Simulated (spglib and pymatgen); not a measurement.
Space group Pbcm (No. 57); a = 3.0432 Å, b = 9.8367 Å, c = 9.0674 Å, α = 90.00°, β = 90.00°, γ = 90.00°

| atom | site | symmetry | x | y | z |
|---|---|---|---|---|---|
| Mg | 4d | ..m | 0.1241 | 0.6507 | 0.2500 |
| Cu | 8e | 1 | 0.3469 | 0.3849 | 0.0698 |
| O | 8e | 1 | 0.3651 | 0.0440 | 0.1169 |
| O | 4c | 2.. | 0.0074 | 0.7500 | 0.0000 |
| O | 4d | ..m | 0.3711 | 0.2987 | 0.2500 |

**Question.** Which lines does a powder of this crystal give with Ag Kα radiation (λ = 0.560885 Å)?

**Answer.** Simulated powder pattern, Ag Kα, λ = 0.560885 Å (kinematic, ideal powder, no thermal factors, no anomalous dispersion; the 30 strongest lines at most, above 1 %, up to 2θ = 30°):

```csv
2θ (°),I/Imax (%),hkl
7.09,48,(002)
7.44,19,(021)
10.58,27,(100)
11.07,47,(110)
11.63,16,(111)
12.50,100,(023)
12.94,25,(121)
13.10,34,(040)
13.16,26,(112)
14.45,38,(130)
14.88,29,(131)
14.91,9.9,(042)
15.38,16,(113)
15.66,13,(024)
16.11,31,(132)
16.40,10,(123)
16.86,10,(140)
18.31,25,(142)
18.97,18,(025)
21.00,21,(115)
21.39,14,(006)
21.50,19,(210)
21.77,18,(125)
22.31,25,(153)
22.44,30,(063)
23.45,13,(230)
24.05,12,(213)
25.16,14,(046)
25.81,12,(233)
29.05,13,(253)
```

Coordinates from mp-1041631 of the Materials Project (computed, not measured). By spglib and pymatgen, symprec 0.01 Å.
